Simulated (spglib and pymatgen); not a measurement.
Space group P6₃/mcm (No. 193); a = b = 9.0892 Å, c = 6.7023 Å, α = β = 90.00°, γ = 120.00°

```csv
atom,site,symmetry,x,y,z
Dy,6g,m2m,0.2380,0.2380,0.7500
Dy,4d,3.2,0.3333,0.6667,0.0000
Ni,2b,-3.m,0.0000,0.0000,0.0000
Pb,6g,m2m,0.3995,0.3995,0.2500
```

### Question
Expand the sites to the full conventional cell.

### Answer
18 atoms, in fractional coordinates:

```json
[
 {"atom": "Dy", "x": "0.0000", "y": "0.2380", "z": "0.2500"},
 {"atom": "Dy", "x": "0.0000", "y": "0.7620", "z": "0.7500"},
 {"atom": "Dy", "x": "0.2380", "y": "0.0000", "z": "0.2500"},
 {"atom": "Dy", "x": "0.2380", "y": "0.2380", "z": "0.7500"},
 {"atom": "Dy", "x": "0.7620", "y": "0.0000", "z": "0.7500"},
 {"atom": "Dy", "x": "0.7620", "y": "0.7620", "z": "0.2500"},
 {"atom": "Dy", "x": "0.3333", "y": "0.6667", "z": "0.0000"},
 {"atom": "Dy", "x": "0.3333", "y": "0.6667", "z": "0.5000"},
 {"atom": "Dy", "x": "0.6667", "y": "0.3333", "z": "0.0000"},
 {"atom": "Dy", "x": "0.6667", "y": "0.3333", "z": "0.5000"},
 {"atom": "Ni", "x": "0.0000", "y": "0.0000", "z": "0.0000"},
 {"atom": "Ni", "x": "0.0000", "y": "0.0000", "z": "0.5000"},
 {"atom": "Pb", "x": "0.0000", "y": "0.3995", "z": "0.7500"},
 {"atom": "Pb", "x": "0.0000", "y": "0.6005", "z": "0.2500"},
 {"atom": "Pb", "x": "0.3995", "y": "0.0000", "z": "0.7500"},
 {"atom": "Pb", "x": "0.3995", "y": "0.3995", "z": "0.2500"},
 {"atom": "Pb", "x": "0.6005", "y": "0.0000", "z": "0.2500"},
 {"atom": "Pb", "x": "0.6005", "y": "0.6005", "z": "0.7500"}
]
```

Coordinates from mp-640372 of the Materials Project (computed, not measured). Analysis: spglib and pymatgen, 0.01 Å.
